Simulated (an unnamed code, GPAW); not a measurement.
**2H-MoS2 under 2H-WSSe, AA in an electric field**

How does 2H-MoS2 under 2H-WSSe, AA screen a perpendicular field?

Method: unnamed-code plane waves; layer without images along its normal, relaxation of atoms and in-plane cell, with D3(BJ) dispersion, in the first sound run; inputs show where later runs differ, in GPAW 26.7.0 and the unnamed code.

## 1. The structure

The cell holds 6 atoms: 3 S, 1 Mo, 1 Se and 1 W. Cell: a = 3.215 Å, b = 3.215 Å, c = 23.917 Å, α = 90.0°, β = 90.0°, γ = 120.0°. Regions: layer 1: 2H-MoS2, 3 atoms (2 S and 1 Mo); layer 2: 2H-WSSe, 3 atoms (1 Se, 1 W and 1 S). Vacuum lies along c.

## 2. Relaxation

The atoms are relaxed first, since the surface dipole, and with it the work function, follows the positions of the outer layers.

Contents of input.yaml:

```yaml
crystal:
  lattice:
    - [3.215, 0.0, 0.0]
    - [-1.6075, 2.7842716732, 0.0]
    - [0.0, 0.0, 23.9174105485]
  atoms:
    - { symbol: S, position: [0.3333333333, 0.6666666667, 0.2926738238] }
    - { symbol: Mo, position: [0.0, 0.0, 0.3608793207] }
    - { symbol: S, position: [0.3333333333, 0.6666666667, 0.4290848175] }
    - { symbol: Se, position: [0.3333333333, 0.6666666667, 0.5566069836] }
    - { symbol: W, position: [0.0, 0.0, 0.6364952277] }
    - { symbol: S, position: [0.3333333333, 0.6666666667, 0.7073261762] }
  periodic: [true, true, false]
kpoints:
  mp_grid: { grid: [12, 12, 1] }
hamiltonian:
  xc: pbe
  dispersion: d3bj
scf:
  occupations: { method: fermi_dirac, width: 0.05 }
relax:
  f_tol: 0.01
  max_steps: 90
  cell: {}
```

The run is started by

```
dft run input.yaml --threads 4 --pin off --max-ram 8192MiB --backend cpu --events-out ev --progress --plain --runs-dir out
```

Numbers of over 12 decimals in the logs are rounded to 6 here.

Log:

```text
Warning: crystal.periodic: the lattice vector that does not repeat stood 0.000° off the slab's normal, 23.917 Å along it as the deck builds it. The run solves the slab on a vector along the normal, 43.635 Å long, with every atom where it was (on the deck's vector they left 14.00 Å outside them, and the widest stretch free of ions among them is 3.05 Å). A fractional position that the run reports is one of the run's ce [...]
crystal.periodic: the lattice vector that does not repeat stood 0.000° off the slab's normal, 23.917 Å along it as the deck builds it. The run solves the slab on a vector along the normal, 43.635 Å long, with every atom where it was (on the deck's vector they left 14.00 Å outside them, and the widest stretch free of ions among them is 3.05 Å). A fractional position that the run reports is one of the run's cell, which [...]
Engine: dft, x86_64-unknown-linux-gnu
Pseudopotentials: kind: paw
Pseudopotential: S, paw, valence charge 6, recommended cutoff 420 eV (normal), S.paw
Pseudopotential: Mo, paw, valence charge 14, recommended cutoff 420 eV (normal), Mo.paw
Pseudopotential: Se, paw, valence charge 16, recommended cutoff 420 eV (normal), Se.paw
Pseudopotential: W, paw, valence charge 14, recommended cutoff 420 eV (normal), W.paw
Functional definition: PBE
  parameter kappa = 0.804
  parameter beta = 0.066725
  exchange = pbe_x(kappa = kappa, mu = beta*pi^2/3)
  correlation = pbe_c(beta = beta)
Crystal: 6 atoms, lattice volume = 390.594 Å³
Basis set: ecut = 420 eV, 7753 PW (Γ), exchange–correlation on 48×48×600 points (8 copies of the dense FFT grid, shifted against one another)
Bands: 38, of which v1, the nominal top of the filled ones, is band 31 counted from 1 (30 counted from 0)
Symmetry: 6 space group operations
Space group: P3m1 (ITA 156), of the structure as read, at distance tolerance 7.3e-5 Å
k-points: 19 of 144 (time reversal used)
Non-local potential: S, projectors of the file, l = 0: 2, l = 1: 2, l = 2: 2
Non-local potential: Mo, projectors of the file, l = 0: 3, l = 1: 2, l = 2: 2, l = 3: 1
Non-local potential: Se, projectors of the file, l = 0: 2, l = 1: 2, l = 2: 3, l = 3: 1
Non-local potential: W, projectors of the file, l = 0: 3, l = 1: 2, l = 2: 2, l = 3: 1
PAW form: soft (Blöchl's): semilocal exchange-correlation on the pseudo side does not see the compensation charge
PAW one-centre angular grid: S, 110 points (default); XC on 64 Gauss nodes
PAW one-centre angular grid: Mo, 590 points (default); XC on 64 Gauss nodes
PAW one-centre angular grid: Se, 590 points (default); XC on 64 Gauss nodes
PAW one-centre angular grid: W, 590 points (default); XC on 64 Gauss nodes
Initial density: superposition of atomic densities (neutral atoms: chi_scale 0, normalization atom), corrected by the library's trained network
Initial wavefunctions: pseudopotential atomic-orbital guess
Functional: x = pbe(κ = 0.804, μ = 0.219515), c = pbe(β = 0.066725)
SCF iter   1: F=—  HF=-23522.234006 eV  |F-HF|=—  |Δ(HF+E_count)|=         —  Δρ=3.17e-3  dr2=6.82e-2  ethr=1.77e-3  ⟨swp⟩=15.2  Hψ=5049  notcnv=0
preconditioner: auto → Resta (q_TF=auto, 2.008 Å⁻¹)  ε∞=3.2  [insulator: Δε(μ)=1.017 eV  Ē_g=7.601 eV  σ=0.050 eV  W_gap=1.00  n_scr=26 (ndim 8)  ℏωp=11.3 eV  f_vac=0.691  D(μ)=0.00/eV (n_scr^D=0)  ε∞_Penn≈3.2  vacuum switching on, ρ_ref=4.2e-3 e/Å³]
SCF iter   2: F=—  HF=-23522.236426 eV  |F-HF|=—  |Δ(HF+E_count)|=   2.42e-3  Δρ=1.85e-3  dr2=6.58e-2  ethr=1.10e-4  ⟨swp⟩=3.4  Hψ=1731  notcnv=0  defer=23
SCF iter   3: F=—  HF=-23522.235612 eV  |F-HF|=—  |Δ(HF+E_count)|=   8.14e-4  Δρ=1.40e-3  dr2=3.03e-2  ethr=1.06e-4  ⟨swp⟩=2.9  Hψ=1197  notcnv=0  defer=23
SCF iter   4: F=—  HF=-23522.235171 eV  |F-HF|=—  |Δ(HF+E_count)|=   4.41e-4  Δρ=6.97e-4  dr2=5.46e-3  ethr=4.88e-5  ⟨swp⟩=2.1  Hψ=1014  notcnv=0  defer=17
SCF iter   5: F=—  HF=-23522.235046 eV  |F-HF|=—  |Δ(HF+E_count)|=   1.25e-4  Δρ=2.55e-4  dr2=4.36e-4  ethr=8.80e-6  ⟨swp⟩=3.1  Hψ=1167  notcnv=0  defer=17
SCF iter   6: F=—  HF=-23522.235155 eV  |F-HF|=—  |Δ(HF+E_count)|=   1.09e-4  Δρ=1.13e-4  dr2=1.10e-4  ethr=7.03e-7  ⟨swp⟩=3.2  Hψ=1427  notcnv=0  defer=17
SCF iter   7: F=—  HF=-23522.235163 eV  |F-HF|=—  |Δ(HF+E_count)|=   7.53e-6  Δρ=5.97e-5  dr2=4.29e-5  ethr=1.77e-7  ⟨swp⟩=2.9  Hψ=1138  notcnv=0  defer=17
SCF iter   8: F=—  HF=-23522.234935 eV  |F-HF|=—  |Δ(HF+E_count)|=   2.28e-4  Δρ=2.01e-5  dr2=3.08e-6  ethr=6.91e-8  ⟨swp⟩=2.4  Hψ=1091  notcnv=0  defer=17
SCF iter   9: F=—  HF=-23522.234936 eV  |F-HF|=—  |Δ(HF+E_count)|=   1.27e-6  Δρ=8.99e-6  dr2=7.23e-7  ethr=4.96e-9  ⟨swp⟩=3.1  Hψ=1372  notcnv=0  defer=17
SCF iter  10: F=—  HF=-23522.234936 eV  |F-HF|=—  |Δ(HF+E_count)|=   1.64e-7  Δρ=4.82e-6  dr2=2.04e-7  ethr=1.17e-9  ⟨swp⟩=3.0  Hψ=1249  notcnv=0  defer=17
SCF iter  11: F=-23522.234936 eV  HF=-23522.234936 eV  |F-HF|=1.43e-8  |Δ(HF+E_count)|=   4.93e-8  Δρ=2.06e-6  dr2=5.71e-8  ethr=1.61e-10  ⟨swp⟩=6.5  Hψ=2982  notcnv=0
SCF 1 converged in 11 iterations: F = -23522.234936 eV  dr2 = 5.71e-8
  greatest PAW one-centre occupation: 1.000 electrons in one spin orbital (limit 2), on the Se atom at site 3 (counted from 0), in its partial waves of l = 2
relax step   1: F+E_penalty+E_count = -23522.23493626 eV  Δ(F+E_penalty+E_count) = +0.000e0 eV  max|allowed force component| = 2.938e0 eV/Å  Δτ_max = 0.0000 Å  P = -10.468 N/m  Ω = 390.594 Å³  fix = [c, alpha, beta]  reactions: c +0.000 N/m  (11 SCF iters, dr2 threshold 1.00e-7 eV, accepted)
Crystal: 6 atoms, lattice volume = 386.889 Å³
Basis set: ecut = 420 eV, 7645 PW (Γ), exchange–correlation on 48×48×600 points (8 copies of the dense FFT grid, shifted against one another)
Initial density: handed on by an earlier stage of this run
Initial wavefunctions: those handed on with the density
iter 1 solved again at ethr=3.98e-4 eV; its pass at ethr=3.10e-3 eV (dr2=2.47e-1 eV) is discarded
SCF iter   1: F=—  HF=-23522.935420 eV  |F-HF|=—  |Δ(HF+E_count)|=         —  Δρ=5.99e-3  dr2=2.58e-1  ethr=3.98e-4  ⟨swp⟩=2.3  Hψ=5262  notcnv=0
preconditioner: auto → Resta (q_TF=auto, 2.011 Å⁻¹)  ε∞=3.0  [insulator: Δε(μ)=0.801 eV  Ē_g=8.010 eV  σ=0.050 eV  W_gap=1.00  n_scr=26 (ndim 8)  ℏωp=11.3 eV  f_vac=0.697  D(μ)=0.00/eV (n_scr^D=0)  ε∞_Penn≈3.0  vacuum switching on, ρ_ref=4.7e-3 e/Å³]
SCF iter   2: F=—  HF=-23522.908341 eV  |F-HF|=—  |Δ(HF+E_count)|=   2.71e-2  Δρ=3.42e-3  dr2=1.08e-1  ethr=3.98e-4  ⟨swp⟩=3.8  Hψ=1293  notcnv=0  defer=2
SCF iter   3: F=—  HF=-23522.893623 eV  |F-HF|=—  |Δ(HF+E_count)|=   1.47e-2  Δρ=1.74e-3  dr2=1.14e-2  ethr=1.75e-4  ⟨swp⟩=3.2  Hψ=1319  notcnv=0  defer=18
[...]
preconditioner: auto → Resta (q_TF=auto, 2.013 Å⁻¹)  ε∞=3.0  [insulator: Δε(μ)=0.802 eV  Ē_g=8.069 eV  σ=0.050 eV  W_gap=1.00  n_scr=26 (ndim 8)  ℏωp=11.4 eV  f_vac=0.688  D(μ)=0.00/eV (n_scr^D=0)  ε∞_Penn≈3.0  vacuum switching on, ρ_ref=4.7e-3 e/Å³]
SCF iter   2: F=—  HF=-23522.938297 eV  |F-HF|=—  |Δ(HF+E_count)|=   3.81e-2  Δρ=5.49e-3  dr2=2.49e-1  ethr=6.46e-4  ⟨swp⟩=4.3  Hψ=1310  notcnv=0  defer=1
SCF iter   3: F=—  HF=-23522.932425 eV  |F-HF|=—  |Δ(HF+E_count)|=   5.87e-3  Δρ=4.15e-3  dr2=1.93e-1  ethr=4.02e-4  ⟨swp⟩=4.3  Hψ=1468  notcnv=0  defer=20
SCF iter   4: F=—  HF=-23522.918177 eV  |F-HF|=—  |Δ(HF+E_count)|=   1.42e-2  Δρ=8.35e-4  dr2=3.38e-3  ethr=3.11e-4  ⟨swp⟩=3.2  Hψ=1237  notcnv=0  defer=21
SCF iter   5: F=—  HF=-23522.918865 eV  |F-HF|=—  |Δ(HF+E_count)|=   6.89e-4  Δρ=5.71e-4  dr2=1.49e-3  ethr=5.46e-6  ⟨swp⟩=3.4  Hψ=1632  notcnv=0  defer=21
SCF iter   6: F=—  HF=-23522.918756 eV  |F-HF|=—  |Δ(HF+E_count)|=   1.09e-4  Δρ=1.99e-4  dr2=4.64e-4  ethr=2.40e-6  ⟨swp⟩=3.0  Hψ=1367  notcnv=0  defer=21
SCF iter   7: F=—  HF=-23522.918490 eV  |F-HF|=—  |Δ(HF+E_count)|=   2.66e-4  Δρ=9.57e-5  dr2=5.44e-5  ethr=7.48e-7  ⟨swp⟩=3.1  Hψ=1113  notcnv=0  defer=21
SCF iter   8: F=—  HF=-23522.918490 eV  |F-HF|=—  |Δ(HF+E_count)|=   1.70e-7  Δρ=5.42e-5  dr2=3.08e-5  ethr=8.78e-8  ⟨swp⟩=3.1  Hψ=1453  notcnv=0  defer=21
SCF iter   9: F=—  HF=-23522.918490 eV  |F-HF|=—  |Δ(HF+E_count)|=   4.76e-7  Δρ=3.39e-5  dr2=6.32e-6  ethr=4.97e-8  ⟨swp⟩=2.8  Hψ=989  notcnv=0  defer=21
SCF iter  10: F=-23522.918490 eV  HF=-23522.918490 eV  |F-HF|=1.84e-7  |Δ(HF+E_count)|=   3.07e-9  Δρ=7.40e-6  dr2=3.14e-7  ethr=9.68e-10  ⟨swp⟩=6.1  Hψ=4215  notcnv=0
SCF 3 converged in 10 iterations: F = -23522.918490 eV  dr2 = 3.14e-7
relax step   3: F+E_penalty+E_count = -23522.91848974 eV  Δ(F+E_penalty+E_count) = -2.606e-2 eV  max|allowed force component| = 3.189e-1 eV/Å  Δτ_max = 0.1948 Å  P = -1.254 N/m  Ω = 384.670 Å³  energy of the carried Pulay correction = +2.182e-4 eV  fix = [c, alpha, beta]  reactions: c -0.000 N/m  (10 SCF iters, dr2 threshold 6.00e-7 eV, accepted)
[...]
relax step   4: F+E_penalty+E_count = -23522.92417524 eV  Δ(F+E_penalty+E_count) = -5.686e-3 eV  max|allowed force component| = 7.336e-2 eV/Å  Δτ_max = 0.0443 Å  P = +0.417 N/m  Ω = 382.805 Å³  energy of the carried Pulay correction = +2.876e-4 eV  fix = [c, alpha, beta]  reactions: c +0.000 N/m  (8 SCF iters, dr2 threshold 6.00e-7 eV, accepted)
[...]
relax step   5: F+E_penalty+E_count = -23522.92471276 eV  Δ(F+E_penalty+E_count) = -5.375e-4 eV  max|allowed force component| = 1.449e-2 eV/Å  Δτ_max = 0.0145 Å  P = +0.005 N/m  Ω = 383.533 Å³  energy of the carried Pulay correction = +2.605e-4 eV  fix = [c, alpha, beta]  reactions: c +0.000 N/m  (8 SCF iters, dr2 threshold 3.36e-7 eV, accepted)
[...]
relax step   6: F+E_penalty+E_count = -23522.92475722 eV  Δ(F+E_penalty+E_count) = -4.446e-5 eV  max|allowed force component| = 3.204e-3 eV/Å  Δτ_max = 0.0048 Å  P = -0.015 N/m  Ω = 383.492 Å³  energy of the carried Pulay correction = +2.620e-4 eV  fix = [c, alpha, beta]  reactions: c -0.000 N/m  (8 SCF iters, dr2 threshold 1.31e-8 eV, accepted)
Initial wavefunctions: pseudopotential atomic-orbital guess (no wavefunctions were taken with the density)
iter 1 solved again at ethr=7.88e-8 eV; its pass at ethr=3.10e-3 eV (dr2=4.88e-5 eV) is discarded
SCF iter   1: F=—  HF=-23522.924645 eV  |F-HF|=—  |Δ(HF+E_count)|=         —  Δρ=1.55e-5  dr2=1.41e-7  ethr=7.88e-8  ⟨swp⟩=6.6  Hψ=8971  notcnv=0
SCF iter   2: F=—  HF=-23522.924452 eV  |F-HF|=—  |Δ(HF+E_count)|=   1.93e-4  Δρ=7.88e-6  dr2=3.62e-8  ethr=2.27e-10  ⟨swp⟩=4.7  Hψ=2206  notcnv=0
SCF iter   3: F=—  HF=-23522.924452 eV  |F-HF|=—  |Δ(HF+E_count)|=   2.65e-8  Δρ=2.04e-6  dr2=3.57e-8  ethr=5.84e-11  ⟨swp⟩=2.9  Hψ=1456  notcnv=0
SCF iter   4: F=—  HF=-23522.924452 eV  |F-HF|=—  |Δ(HF+E_count)|=   2.26e-9  Δρ=8.09e-7  dr2=6.37e-9  ethr=5.75e-11  ⟨swp⟩=3.2  Hψ=1250  notcnv=0
SCF iter   5: F=—  HF=-23522.924452 eV  |F-HF|=—  |Δ(HF+E_count)|=  1.78e-10  Δρ=3.18e-7  dr2=4.75e-10  ethr=1.03e-11  ⟨swp⟩=2.7  Hψ=1174  notcnv=0
SCF iter   6: F=—  HF=-23522.924452 eV  |F-HF|=—  |Δ(HF+E_count)|=  2.04e-10  Δρ=1.45e-7  dr2=2.28e-10  ethr=1.00e-12  ⟨swp⟩=3.2  Hψ=1352  notcnv=0
SCF iter   7: F=—  HF=-23522.924452 eV  |F-HF|=—  |Δ(HF+E_count)|=  1.09e-11  Δρ=4.05e-8  dr2=1.70e-11  ethr=1.00e-12  ⟨swp⟩=1.7  Hψ=769  notcnv=0
SCF iter   8: F=-23522.924452 eV  HF=-23522.924452 eV  |F-HF|=1.75e-10  |Δ(HF+E_count)|=  5.46e-11  Δρ=2.83e-8  dr2=1.26e-11  ethr=1.00e-12  ⟨swp⟩=10.2  Hψ=4629  notcnv=0
SCF 7 converged in 8 iterations: F = -23522.924452 eV  dr2 = 1.26e-11
relax step   7: F+E_penalty+E_count = -23522.92445236 eV  Δ(F+E_penalty+E_count) = +3.049e-4 eV  max|allowed force component| = 3.147e-3 eV/Å  Δτ_max = 0.0000 Å  P = -0.011 N/m  Ω = 383.492 Å³  fix = [c, alpha, beta]  reactions: c -0.000 N/m  stress off target by 1.14e-2 N/m on what of the cell is left free  SCF on the basis re-selected at this cell (its energy is not comparable with the rows above)  (8 SCF iters)
basis re-selected at this cell: Δ(F+E_penalty+E_count) = +3.049e-4 eV, ΔP = +0.004 N/m vs the last step (what re-selecting the basis moved, of the pressure what is left beyond the Pulay correction that the steps carried, after the strain that the cell walked since its last selection, with what the two solves' SCF thresholds leave and, on support functions, any second-order correction that the steps lacked; it is no m [...]
SCF converged after 8 iterations
Free energy (F): -23522.924452 eV
Harris-Foulkes:  -23522.924452 eV  (|F-HF|=1.75e-10)
Internal energy: -23522.924437 eV  (E = F + TS)
E sigma→0 (E₀):  -23522.924445 eV
Entropy (-TS):   -0.000015 eV (-0.003 meV/atom)
Fermi energy:    -5.023044 eV
--- Per-component energies (eV) ---
  E_band       = -1727.627018
  E_kinetic    = 1334.499897
  E_local      = -284073.369397  (includes V_loc(G=0)·N_el)
  E_nonlocal   = -367.286663
  E_hartree    = 141137.136669
  E_xc         = -848.033576
  E_vxc        = -831.103119  (∫ρ·V_xc dr)
  E_paw        = -15475.754228  (= ΣΔE_a)
  E_vpaw       = -64.639760  (= ΣTr[D̂ρ^β])
  E_aug_tail   = -0.000613  (compensation charges beyond the density's cutoff)
  E_ewald      = 134772.058758
  E_disp       = -2.175286  (pairwise vdW)
  E_smearing   = -0.000015  (= −TS)
  E_closure    = 0.000000  (closes the sum)
  Σ components = -23522.924452   (vs F -23522.924452, Δ=0.00e0)
--- Forces (eV/Å), atoms counted from 1 ---
  atom   1  S      0.00000000    -0.00000000     0.00314709
  atom   2  Mo     0.00000000    -0.00000000     0.00028335
  atom   3  S     -0.00000000    -0.00000000    -0.00147862
  atom   4  Se     0.00000000    -0.00000000    -0.00226023
  atom   5  W      0.00000000     0.00000000    -0.00149664
  atom   6  S      0.00000000    -0.00000000     0.00180555
  max |Σ_I F_I| component: 4.99e-7 eV/Å
--- 2D stress c σ (N/m, compression-positive) ---
       -0.011408      -0.000000      -0.000000
        0.000000      -0.011408      -0.000000
       -0.000000      -0.000000      -0.000000
  P = ½ c Tr σ = -0.0114 N/m
--- Relaxed structure (6 steps of the walk, 6 accepted, 1 SCFs on fresh bases) ---
  F+E_penalty+E_count = -23522.92445236 eV   max|allowed force component| = 3.147e-3 eV/Å   (the final SCF, on the basis selected at the relaxed cell)
  cell:  # Å, volume = 383.4924 Å³
    - [3.185638, 0, 0]
    - [-1.592819, 2.758844, 0]
    - [0, 0, 43.634821]
  atoms:
    - { symbol: S, position: [0.333333, 0.666667, 0.158779] }
    - { symbol: Mo, position: [2.4671622769088904e-17, 4.934324554140898e-17, 0.194462] }
    - { symbol: S, position: [0.333333, 0.666667, 0.230098] }
    - { symbol: Se, position: [0.333333, 0.666667, 0.312255] }
    - { symbol: W, position: [2.4671622769088907e-17, 4.934324554140898e-17, 0.351929] }
    - { symbol: S, position: [0.333333, 0.666667, 0.387575] }
```

Run time: 30 s. Hardware: 4 threads of Intel Xeon Platinum 8559C (Emerald Rapids), shared host; peak memory 0.93 GiB.

Relaxation path:

```tsv
step	energy less that of the first step (eV)	largest force component (eV/Å)	volume (Å³)
1	0.0000	2.9380	390.59
2	-0.6575	0.8255	386.89
3	-0.6836	0.3189	384.67
4	-0.6892	0.0734	382.80
5	-0.6898	0.0145	383.53
6	-0.6898	0.0032	383.49
7*	-0.6895	0.0031	383.49
```

Relaxation steps marked * repeat the geometry before them on a plane-wave basis chosen anew for their cell, so energy and pressure can jump there.

Forces are held to the 6 operations that the run works with; a distortion that breaks them can't arise in this run.

```tsv
cell as run	before	after	change
a (Å)	3.215	3.186	-0.9 %
b (Å)	3.215	3.186	-0.9 %
```

The atoms that moved most (Å, along periodic axes as changes of fractional coordinates times the final cell, across vacuum about the mean position):

```tsv
atom	dx	dy	dz	length
Se4	0.000	0.000	0.313	0.313
S3	0.000	0.000	-0.222	0.222
Mo2	0.000	0.000	-0.146	0.146
W5	0.000	0.000	0.133	0.133
S1	0.000	0.000	-0.072	0.072
S6	0.000	0.000	-0.006	0.006
```

The relaxed structure:

```xyz
6
Lattice="3.1856 0.0000 0.0000 -1.5928 2.7588 0.0000 0.0000 0.0000 43.6348" Properties=species:S:1:pos:R:3
S     0.0000    1.8392    6.9283
Mo    0.0000    0.0000    8.4853
S     0.0000    1.8392   10.0403
Se    0.0000    1.8392   13.6252
W     0.0000    0.0000   15.3563
S     0.0000    1.8392   16.9118
```

Numbers from this step:

| Item | Value |
| --- | --- |
| free energy | -23522.9245 eV |
| gap by band count | 0.7474 eV |
| symmetry operations | 6 |

The relaxation lowered the energy of the cell by 0.690 eV.

(Part 1 of 2 ends here.)

[Logs are printed without paths, hosts, clocks, repeated set-up lines and the standing remarks that a program may print on its own settings, such as how far it seeks lower states.]

[Hosts, paths, dates, database ids (printed as entryN), source tags and the programs' standing remarks are cut or masked in the printed files.]
